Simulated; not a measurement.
# Si on Mo(110): change of the work function, part 3 of 4

Wanted: Δφ(θ) for Si/Mo(110), starting from the hollow site.

Plane-wave DFT, PBE, built-in PAW.

So far, work function, upper face (eV): step 2 (the clean slab) 4.60; step 3 (37 atoms, coverage 0.111 ML, cell 3x3) 4.72.

### Step 4. Adsorbate added, k-mesh 6×6×1, coverage 0.25 ML

System of this step: Si/Mo(110). The cell holds 17 atoms: 16 Mo and 1 Si. Its edges and angles: a = 5.456 Å, b = 5.456 Å, c = 26.894 Å, α = 90.0°, β = 90.0°, γ = 70.5°. Vacuum lies along c.

Another coverage, to see how the dipoles act on each other as their distance changes.

File input.yaml:

```yaml
crystal:
  lattice:
    - [4.4547727214, -3.15, 0.0]
    - [4.4547727214, 3.15, 0.0]
    - [0.0, 0.0, 26.8938600044]
  atoms:
    - { symbol: Mo, position: [0.0, 0.0, 0.3346488752] }
    - { symbol: Mo, position: [0.25, 0.25, 0.4174702463] }
    - { symbol: Mo, position: [0.0, 0.0, 0.5011183263] }
    - { symbol: Mo, position: [0.25, 0.25, 0.5809191337] }
    - { symbol: Mo, position: [0.0, 0.5, 0.3346488752] }
    - { symbol: Mo, position: [0.25, 0.75, 0.4174702463] }
    - { symbol: Mo, position: [0.0, 0.5, 0.5011183263] }
    - { symbol: Mo, position: [0.25, 0.75, 0.5809191337] }
    - { symbol: Mo, position: [0.5, 0.0, 0.3346488752] }
    - { symbol: Mo, position: [0.75, 0.25, 0.4174702463] }
    - { symbol: Mo, position: [0.5, 0.0, 0.5011183263] }
    - { symbol: Mo, position: [0.75, 0.25, 0.5809191337] }
    - { symbol: Mo, position: [0.5, 0.5, 0.3346488752] }
    - { symbol: Mo, position: [0.75, 0.75, 0.4174702463] }
    - { symbol: Mo, position: [0.5, 0.5, 0.5011183263] }
    - { symbol: Mo, position: [0.75, 0.75, 0.5809191337] }
    - { symbol: Si, position: [0.42, 0.42, 0.6653511248] }
kpoints:
  mp_grid: { grid: [6, 6, 1] }
hamiltonian:
  xc: pbe
scf:
  occupations: { method: fermi_dirac, width: 0.1 }
  convergence: { dr2_threshold: 1.0e-08 }
efield:
  axis: 3
  dipole_correction: true
  ramp_position: 0.97
  ramp_width: 0.06
relax:
  f_tol: 0.02
  max_steps: 60
  constraints: [{ sites: [0, 1, 4, 5, 8, 9, 12, 13] }]
output:
  dos: { projected: true, e_range: [-8, 4] }
  write_potential: true
  write_density: true
  volumetric_format: npy
  elf: true
```

Launch:

```console
$ dft run input.yaml --threads 4 --pin off --max-ram 16384MiB --backend cpu --events-out ev --progress --plain --runs-dir out
```

Numbers of over 12 decimals in the logs are rounded to 6 here.

The log of the run:

```text
[...]
Crystal: 17 atoms, lattice volume = 754.778 Å³
Basis set: ecut = 420 eV, 14741 PW (Γ), exchange–correlation on 80×80×360 points (8 copies of the dense FFT grid, shifted against one another)
Bands: 137, of which v1, the nominal top of the filled ones, is band 114 counted from 1 (113 counted from 0)
Symmetry: 2 space group operations
[...]
k-points: 13 of 36 (time reversal used)
[...]
SCF iter   1: F=—  HF=-79922.373983 eV  |F-HF|=—  |Δ(HF+E_count)|=         —  Δρ=4.39e-3  dr2=2.77e0  ethr=1.77e-3  p=0.036 e·Å  D=8.55e-3 V/Å  ΔV_dip=-0.23 eV  dr2_dipole=1.61e0  V_vac-E_F(+/−)=4.67/4.90 eV  ⟨swp⟩=9.4  Hψ=8814  notcnv=0
[...]
SCF iter  10: F=-79922.326059 eV  HF=-79922.326059 eV  |F-HF|=5.30e-9  |Δ(HF+E_count)|=   3.15e-8  Δρ=4.07e-7  dr2=2.53e-9  ethr=4.39e-12  p=-0.049 e·Å  D=-1.17e-2 V/Å  ΔV_dip=0.31 eV  dr2_dipole=3.03e-11  V_vac-E_F(+/−)=4.98/4.66 eV  ⟨swp⟩=12.2  Hψ=13081  notcnv=0
SCF 1 converged in 10 iterations: F = -79922.326059 eV  dr2 = 2.53e-9
[...]
relax step   1: F+E_penalty+E_count = -79922.32605879 eV  Δ(F+E_penalty+E_count) = +0.000e0 eV  max|allowed force component| = 2.346e0 eV/Å  Δτ_max = 0.0000 Å  (10 SCF iters, accepted)
[...]
SCF iter   1: F=—  HF=-79922.889518 eV  |F-HF|=—  |Δ(HF+E_count)|=         —  Δρ=4.48e-3  dr2=1.03e0  ethr=4.04e-4  p=-0.049 e·Å  D=-1.17e-2 V/Å  ΔV_dip=0.31 eV  dr2_dipole=3.16e-1  V_vac-E_F(+/−)=5.00/4.69 eV  ⟨swp⟩=2.1  Hψ=5655  notcnv=0
[...]
eigensolver tolerance schedule calibrated: the retry pair's looser diagonalisation under-reported the residual by θ = 0.11 (0.12/decade); ethr = c·dr2/N_el runs at the constant in force after the calibration composes with the one it found (an armed cap, an earlier calibration), c = 6.9e-2
[...]
SCF iter   2: F=—  HF=-79922.852553 eV  |F-HF|=—  |Δ(HF+E_count)|=   3.70e-2  Δρ=2.73e-3  dr2=2.01e-1  ethr=3.12e-4  p=-0.057 e·Å  D=-1.36e-2 V/Å  ΔV_dip=0.37 eV  dr2_dipole=3.89e-3  V_vac-E_F(+/−)=5.02/4.65 eV  ⟨swp⟩=3.2  Hψ=3344  notcnv=0
[...]
SCF iter  10: F=-79922.831120 eV  HF=-79922.831120 eV  |F-HF|=1.23e-8  |Δ(HF+E_count)|=   3.92e-8  Δρ=5.04e-7  dr2=2.76e-9  ethr=3.02e-12  p=-0.056 e·Å  D=-1.34e-2 V/Å  ΔV_dip=0.36 eV  dr2_dipole=1.69e-10  V_vac-E_F(+/−)=5.01/4.65 eV  ⟨swp⟩=11.5  Hψ=13426  notcnv=0
SCF 2 converged in 10 iterations: F = -79922.831120 eV  dr2 = 2.76e-9
relax step   2: F+E_penalty+E_count = -79922.83111952 eV  Δ(F+E_penalty+E_count) = -5.051e-1 eV  max|allowed force component| = 1.454e0 eV/Å  Δτ_max = 0.1949 Å  (10 SCF iters, accepted)
[...]
SCF iter   9: F=-79923.064273 eV  HF=-79923.064273 eV  |F-HF|=3.69e-8  |Δ(HF+E_count)|=   2.17e-7  Δρ=9.19e-7  dr2=8.97e-9  ethr=4.33e-12  p=-0.049 e·Å  D=-1.17e-2 V/Å  ΔV_dip=0.31 eV  dr2_dipole=5.55e-11  V_vac-E_F(+/−)=4.95/4.63 eV  ⟨swp⟩=12.0  Hψ=14417  notcnv=0
SCF 3 converged in 9 iterations: F = -79923.064273 eV  dr2 = 8.97e-9
relax step   3: F+E_penalty+E_count = -79923.06427254 eV  Δ(F+E_penalty+E_count) = -2.332e-1 eV  max|allowed force component| = 6.685e-1 eV/Å  Δτ_max = 0.1949 Å  (9 SCF iters, accepted)
[...]
relax step   4: F+E_penalty+E_count = -79923.19948477 eV  Δ(F+E_penalty+E_count) = -1.352e-1 eV  max|allowed force component| = 5.045e-1 eV/Å  Δτ_max = 0.1950 Å  (9 SCF iters, accepted)
[...]
relax step   5: F+E_penalty+E_count = -79923.27099144 eV  Δ(F+E_penalty+E_count) = -7.151e-2 eV  max|allowed force component| = 2.257e-1 eV/Å  Δτ_max = 0.2000 Å  (9 SCF iters, accepted)
[...]
relax step   6: F+E_penalty+E_count = -79923.29180526 eV  Δ(F+E_penalty+E_count) = -2.081e-2 eV  max|allowed force component| = 4.926e-2 eV/Å  Δτ_max = 0.1740 Å  (10 SCF iters, accepted)
SCF iter   1: F=—  HF=-79923.292572 eV  |F-HF|=—  |Δ(HF+E_count)|=         —  Δρ=5.81e-4  dr2=2.50e-3  ethr=8.26e-6  p=-0.046 e·Å  D=-1.10e-2 V/Å  ΔV_dip=0.30 eV  dr2_dipole=2.60e-5  V_vac-E_F(+/−)=4.92/4.63 eV  ⟨swp⟩=2.5  Hψ=2942  notcnv=0
[...]
SCF iter   7: F=-79923.292492 eV  HF=-79923.292492 eV  |F-HF|=9.44e-9  |Δ(HF+E_count)|=   6.39e-8  Δρ=5.77e-7  dr2=2.68e-9  ethr=4.39e-12  p=-0.046 e·Å  D=-1.11e-2 V/Å  ΔV_dip=0.30 eV  dr2_dipole=1.69e-11  V_vac-E_F(+/−)=4.93/4.63 eV  ⟨swp⟩=8.5  Hψ=14072  notcnv=0
SCF 7 converged in 7 iterations: F = -79923.292492 eV  dr2 = 2.68e-9
relax step   7: F+E_penalty+E_count = -79923.29249242 eV  Δ(F+E_penalty+E_count) = -6.872e-4 eV  max|allowed force component| = 5.258e-3 eV/Å  Δτ_max = 0.0127 Å  (7 SCF iters, accepted)
[...]
SCF converged after 7 iterations
Free energy (F): -79923.292492 eV
[...]
Internal energy: -79922.869886 eV  (E = F + TS)
E sigma→0 (E₀):  -79923.081189 eV
Entropy (-TS):   -0.422606 eV (-24.859 meV/atom)
Fermi energy:    4.121373 eV
Dipole field:    D = -0.011118 V/Å  (p = -0.046377 e·Å, saw-weighted, corrected)
Work function:   Φ+ = 4.9292 eV   Φ− = 4.6301 eV
[...]
--- Forces (eV/Å), atoms counted from 1 ---
  atom   1  Mo    -0.00017247    -0.00000000     0.50485307
  atom   2  Mo     0.06526816     0.00000000    -0.53454177
  atom   3  Mo     0.00011947     0.00000000     0.00064516
  atom   4  Mo    -0.00331091     0.00000000    -0.00525820
  atom   5  Mo    -0.00001295    -0.00024575     0.55257126
  atom   6  Mo    -0.00042816     0.01149603    -0.50083145
  atom   7  Mo    -0.00177760    -0.00335817    -0.00202482
  atom   8  Mo     0.00371522    -0.00422279    -0.00092227
  atom   9  Mo    -0.00001295     0.00024575     0.55257126
  atom  10  Mo    -0.00042816    -0.01149603    -0.50083145
  atom  11  Mo    -0.00177760     0.00335817    -0.00202482
  atom  12  Mo     0.00371522     0.00422279    -0.00092227
  atom  13  Mo     0.00001255     0.00000000     0.46895051
  atom  14  Mo    -0.06564097    -0.00000000    -0.53493924
  atom  15  Mo    -0.00268001    -0.00000000     0.00242287
  atom  16  Mo     0.00260322    -0.00000000     0.00382159
  atom  17  Si     0.00076959     0.00000000    -0.00352433
  max |Σ_I F_I| component: 3.84e-5 eV/Å
--- Band table (eV; the first three rows and the last of 13) ---
  k-point 0: bands = [... 110 lower, 4.6146, 4.6515, 5.0049, 5.0310, 5.0719, 5.1233, 5.2940, 5.3686, ... 19 higher]
  k-point 1: bands = [... 110 lower, 4.4210, 4.5497, 4.6644, 4.7382, 4.8455, 5.0971, 5.1199, 5.1731, ... 19 higher]
  k-point 2: bands = [... 110 lower, 3.7217, 3.8154, 3.9017, 3.9916, 4.4262, 4.5966, 4.6447, 4.8277, ... 19 higher]
  k-point 12: bands = [... 110 lower, 3.4010, 3.4208, 3.4400, 3.4887, 3.5759, 3.6084, 3.8414, 3.8921, ... 19 higher]
--- Relaxed structure (7 steps of the walk, 7 accepted, 0 SCFs on fresh bases) ---
  F+E_penalty+E_count = -79923.29249242 eV   max|allowed force component| = 5.258e-3 eV/Å
  atoms:
    - { symbol: Mo, position: [0.0, 0.0, 0.334649] }
    - { symbol: Mo, position: [0.25, 0.25, 0.417470] }
    - { symbol: Mo, position: [-7.513181795277167e-6, -7.513181795277168e-6, 0.500116] }
    - { symbol: Mo, position: [0.254475, 0.254475, 0.583579] }
    - { symbol: Mo, position: [2.7755575615628914e-17, 0.5, 0.334649] }
    - { symbol: Mo, position: [0.250000, 0.75, 0.417470] }
    - { symbol: Mo, position: [-3.394934420916651e-5, 0.500003, 0.501442] }
    - { symbol: Mo, position: [0.239730, 0.760105, 0.581011] }
    - { symbol: Mo, position: [0.5, 2.7755575615628914e-17, 0.334649] }
    - { symbol: Mo, position: [0.75, 0.250000, 0.417470] }
    - { symbol: Mo, position: [0.500003, -3.394934420916651e-5, 0.501442] }
    - { symbol: Mo, position: [0.760105, 0.239730, 0.581011] }
    - { symbol: Mo, position: [0.5, 0.5, 0.334649] }
    - { symbol: Mo, position: [0.75, 0.75, 0.417470] }
    - { symbol: Mo, position: [0.499982, 0.499982, 0.500942] }
    - { symbol: Mo, position: [0.745419, 0.745419, 0.583544] }
    - { symbol: Si, position: [0.499920, 0.499920, 0.648130] }
```

The job ended after 5.5 min (4 threads of Arm Neoverse V1, shared host; peak memory 2.9 GiB).

Relaxation path:

```tsv
step	energy less that of the first step (eV)	largest force component (eV/Å)
1	0.0000	2.3464
2	-0.5051	1.4542
3	-0.7382	0.6685
4	-0.8734	0.5045
5	-0.9449	0.2257
6	-0.9657	0.0493
7	-0.9664	0.0053
```

The run keeps the 2 symmetry operations that it works with, so distortions that break them were not tested.

The atoms that moved most (Å):

```tsv
atom	dx	dy	dz	length
Si17	0.712	0.000	-0.463	0.849
Mo4	0.040	0.000	0.072	0.082
Mo16	-0.041	0.000	0.071	0.082
Mo8	-0.001	0.064	0.002	0.064
Mo12	-0.001	-0.064	0.002	0.064
Mo3	0.000	0.000	-0.027	0.027
Mo7	0.000	0.000	0.009	0.009
Mo11	0.000	0.000	0.009	0.009
```

The relaxed structure:

```xyz
17
Lattice="4.4548 -3.1500 0.0000 4.4548 3.1500 0.0000 0.0000 0.0000 26.8939" Properties=species:S:1:pos:R:3
Mo    0.0000    0.0000    9.0000
Mo    2.2274    0.0000   11.2274
Mo   -0.0001    0.0000   13.4500
Mo    2.2673    0.0000   15.6947
Mo    2.2274    1.5750    9.0000
Mo    4.4548    1.5750   11.2274
Mo    2.2272    1.5751   13.4857
Mo    4.4540    1.6392   15.6256
Mo    2.2274   -1.5750    9.0000
Mo    4.4548   -1.5750   11.2274
Mo    2.2272   -1.5751   13.4857
Mo    4.4540   -1.6392   15.6256
Mo    4.4548    0.0000    9.0000
Mo    6.6822    0.0000   11.2274
Mo    4.4546    0.0000   13.4723
Mo    6.6413    0.0000   15.6937
Si    4.4541    0.0000   17.4307
```

Numbers from this step:

```yaml
energy_at_zero_smearing: -79923.0812 eV
work_function_upper_face: 4.929 eV
work_function_lower_face: 4.630 eV
dipole_along_the_normal: -0.04638 e·Å
step_between_the_vacuum_levels: 0.2990 eV
```

The density of states has structure finer than the step of the table below, so its rows give means over 0.25 eV, whole bins alone (the curve runs from -8 to 1.47 eV). Peaks (eV: height): -3.880: 30.0, -3.160: 34.3, -2.950: 31.5, -2.860: 30.2, -2.710: 32.8, -2.530: 30.9, -2.470: 29.3.

The density of states by energy, zero at the Fermi level; means over each step:

energy (eV), density of states (states/eV a cell) and a bar:
```
    -7.75        0.0 
    -7.50        2.4 ###
    -7.25        5.6 #######
    -7.00        0.0 
    -6.75        0.0 
    -6.50        0.5 #
    -6.25        1.0 #
    -6.00        1.1 #
    -5.75        1.2 #
    -5.50        1.4 ##
    -5.25        2.5 ###
    -5.00        5.6 #######
    -4.75       14.8 ##################
    -4.50       17.2 ####################
    -4.25       17.0 ####################
    -4.00       20.0 ########################
    -3.75       25.4 ##############################
    -3.50       20.1 ########################
    -3.25       19.2 #######################
    -3.00       24.1 ############################
    -2.75       25.1 ##############################
    -2.50       22.7 ###########################
    -2.25       20.9 #########################
    -2.00       20.1 ########################
    -1.75       24.2 #############################
    -1.50       23.1 ###########################
    -1.25       20.2 ########################
    -1.00       17.2 ####################
    -0.75       14.6 #################
    -0.50       14.1 #################
    -0.25       13.1 ################
     0.00       12.4 ###############
     0.25       15.8 ###################
     0.50       18.7 ######################
     0.75       21.4 #########################
     1.00       24.7 #############################
     1.25       24.0 ############################
```

Projected DOS per atom over height of the atomic layer and energy from the Fermi level. Layers: Mo4 Mo4 Mo4 Mo4 Si from below.

Ten even steps from '_' (0.00 states/eV) to '@' (2.47 states/eV), each cell a mean:
```
++**++++::
++++++++::
++----==::
==::..--::
==::::----
==::::====
##----++==
**==++**--
++====++::
**++++++::
==####==..
========..
==++++++..
::++**::__
..==++..__
__....____
__________
__________
__________
__________
______..@@
__________
```
Columns: height of the atomic layer (Å) from 9 to 17.4 (not evenly spaced); rows upwards: energy from the Fermi level (eV) from -7.96 to 1.45.

ELF in the ca plane at fractional y = 0.500, with atoms of Mo and Si within 0.2 Å of it. It is the smooth field of the valence electrons, not physical close to the nuclei.

Ten even steps from '0' (0.00) to '9' (0.92), each cell a mean:
```
76673343343267674243333321000000000000000000
57742443333236752333333332110000000000000000
33323433334323323433334455432100000000000000
33334433334433334433335677776421000000000000
34323433334323323433346788998642100000000000
57742343333247752333356767999863100000000000
76673343343377674233456436899974200000000000
85574343343375475243456337899974200000000000
67763343343257763333356646899864100000000000
35532433334225532333346778999753100000000000
33334433334433333433345788887531000000000000
33333433334433323433334566654310000000000000
35532433334225532333333433221000000000000000
67763343343257763243333321000000000000000000
85574343343376475243333210000000000000000000
```
Columns run along c (16.0 Å, from fractional 0.32 to 0.91 of the cell), rows up along a (5.5 Å). Atoms in or near the plane, at fractional coordinates: Mo at (0.33, 0.00), Mo at (0.50, 0.00), Mo at (0.33, 0.50), Mo at (0.50, 0.50), Si at (0.65, 0.50).

Valence density in the ca plane at fractional y = 0.500, with atoms of Mo and Si within 0.2 Å of it. It is the smooth field of the valence electrons, not physical close to the nuclei.

Ten steps, logarithmic in the rise over the least value, from '0' (0.0 e/Å³) to '9' (6.5 e/Å³), each cell a mean:
```
89985333333589996433332110000000000000000000
68864333333468875333332210000000000000000000
45543333333345543334433221100000000000000000
34433334433334433334433322110000000000000000
45543333333345543333333333321000000000000000
68864333333468875333334443331000000000000000
89985333333589996433334422332100000000000000
99996433333589996433334322332100000000000000
79975333333479985333334433332100000000000000
56654333333356754333334443321000000000000000
34433334433334443333433333210000000000000000
34443334433334443334433221100000000000000000
57754333333356764333332211000000000000000000
89975333333479985433332110000000000000000000
99996433333589997433322110000000000000000000
```
Columns run along c (16.0 Å, from fractional 0.32 to 0.91 of the cell), rows up along a (5.5 Å). Atoms in or near the plane, at fractional coordinates: Mo at (0.33, 0.00), Mo at (0.50, 0.00), Mo at (0.33, 0.50), Mo at (0.50, 0.50), Si at (0.65, 0.50).

Electrostatic potential energy in the ca plane at fractional y = 0.500, with atoms of Mo and Si within 0.2 Å of it. With pseudopotentials it is smooth inside the atoms' cores, unlike the true potential.

Ten even steps from '0' (-67 eV) to '9' (9 eV), each cell a mean:
```
20026999999730015899999999999999999999999999
53358999999863347999999999999999999999999999
87789998899987789999899999999999999999999999
98899998899998899998899999999999999999999999
87789998899987789999999888899999999999999999
53358999999863247999998755789999999999999999
20026999999730016899998411489999999999999999
10016999999720015899997300379999999999999999
31137999999841036899998533589999999999999999
75578999999975568999999877899999999999999999
88889998899998889999899999999999999999999999
88889998899998889998899999999999999999999999
75578999999975568999999999999999999999999999
30137999999841026899999999999999999999999999
10016999999720005899999999999999999999999999
```
Columns run along c (16.0 Å, from fractional 0.32 to 0.91 of the cell; values clipped at the 3rd and 97th percentile), rows up along a (5.5 Å). Atoms in or near the plane, at fractional coordinates: Mo at (0.33, 0.00), Mo at (0.50, 0.00), Mo at (0.33, 0.50), Mo at (0.50, 0.50), Si at (0.65, 0.50).

The relaxation took 7 steps and lowered the energy by 0.97 eV; the largest force on the free atoms ends at 0.0053 eV/Å.

By hand: a sheet of dipoles makes a step −p/(ε₀A) in the electron's potential. With e/ε₀ = 180.95 V·Å, p = -0.04638 e·Å and A = 28.07 Å², that is −180.95 × (-0.04638) / 28.07 = +0.299 eV, and the two vacuum levels of the run differ by +0.299 eV.

The covered face has 4.93 eV, +0.33 eV against the clean one; the bare back face has moved by -0.07 eV, a measure of how thin the slab is.

### Step 5. Adsorbate added, k-mesh 6×6×1, coverage 0.5 ML

System of this step: Si/Mo(110). The cell holds 18 atoms: 16 Mo and 2 Si. Cell: a = 5.456 Å, b = 5.456 Å, c = 26.894 Å, α = 90.0°, β = 90.0°, γ = 70.5°. Vacuum lies along c.

Another coverage, to see how the dipoles act on each other as their distance changes.

input.yaml, as its differences from that of step 4:

```diff
@@ -23,2 +23,3 @@
     - { symbol: Si, position: [0.42, 0.42, 0.6653511248] }
+    - { symbol: Si, position: [0.92, 0.42, 0.6653511248] }
 kpoints:
```

The log of the run:

```text
[...]
Crystal: 18 atoms, lattice volume = 754.778 Å³
Basis set: ecut = 420 eV, 14741 PW (Γ), exchange–correlation on 80×80×360 points (8 copies of the dense FFT grid, shifted against one another)
Bands: 140, of which v1, the nominal top of the filled ones, is band 116 counted from 1 (115 counted from 0)
Symmetry: 2 space group operations
[...]
- { symbol: Mo, position: [0.240650, 0.755996, 0.583023] }
[...]
- { symbol: Mo, position: [0.5, 0.5, 0.334649] }
    - { symbol: Mo, position: [0.75, 0.75, 0.417470] }
    - { symbol: Mo, position: [0.499930, 0.499773, 0.501544] }
    - { symbol: Mo, position: [0.740650, 0.755996, 0.583023] }
    - { symbol: Si, position: [0.499921, 0.498164, 0.653982] }
    - { symbol: Si, position: [0.999921, 0.498164, 0.653982] }
[key lines of the parts left out:]
SCF converged after 8 iterations
Free energy (F): -80559.983344 eV
Fermi energy:    4.407300 eV
Dipole field:    D = -0.010469 V/Å  (p = -0.043667 e·Å, saw-weighted, corrected)
Work function:   Φ+ = 4.9330 eV   Φ− = 4.6514 eV
```

It took 7.2 min on 4 threads; peak memory 3.4 GiB; 28 min of CPU time.

(Continued in part 4 of 4.)

[Logs are printed without paths, hosts, clocks, repeated set-up lines and the standing remarks that a program may print on its own settings, such as how far it seeks lower states.]

[Hosts, paths, dates, database ids (printed as entryN), source tags and the programs' standing remarks are cut or masked in the printed files.]

[Maps of the electrostatic potential energy from the program leave out the sawtooth potential of an applied field or a dipole correction, so their vacuum need not be flat; planar profiles and work functions include it.]

[The density of states shown here was stored with 400 of the rows of the run's finer table, so its peaks can read low, often by over a quarter, or be missed, and its means over a window can be off by a tenth or more.]
